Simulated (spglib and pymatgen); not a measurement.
## Pr(FeSb3)4: a form to analyse

This cell was written in a non-standard basis with a shifted origin.

```
Pr(FeSb3)4
1.0
    4.57006     4.57006    -4.57006
   -4.57006     4.57006     4.57006
    0.00000     0.00000     9.14012
Fe Pr Sb
4 1 12
Direct
  0.32534   0.52327   0.19432
  0.82534   0.02327   0.69432
  0.32534   0.52327   0.69432
  0.82534   0.02327   0.19432
  0.82534   0.52327   0.19432
  0.49011   0.18804   0.03217
  0.99842   0.02589   0.52955
  0.49011   0.18804   0.35647
  0.98749   0.36112   0.69170
  0.32272   0.35019   0.52955
  0.65226   0.02065   0.85909
  0.16057   0.85850   0.03217
  0.66319   0.68542   0.36740
  0.16057   0.85850   0.35647
  0.98749   0.36112   0.02124
  0.66319   0.68542   0.69694
  0.32796   0.69635   0.85909
```

Question: Reduce this cell to its standard setting and name the space group.

Answer: Cubic, point group m-3, Pearson symbol cI34; the primitive cell holds 17 atoms. Sites, in one of the equivalent choices of origin:

Space group Im-3 (No. 204); a = 9.1401 Å, b = 9.1401 Å, c = 9.1401 Å, α = 90.00°, β = 90.00°, γ = 90.00°

```tsv
atom	site	symmetry	x	y	z
Pr	2a	m-3.	0.0000	0.0000	0.0000
Fe	8c	.-3.	0.2500	0.2500	0.2500
Sb	24g	m..	0.0000	0.3352	0.1622
```

Coordinates from mp-1188509 of the Materials Project (computed, not measured). Worked out with spglib and pymatgen to 0.01 Å.
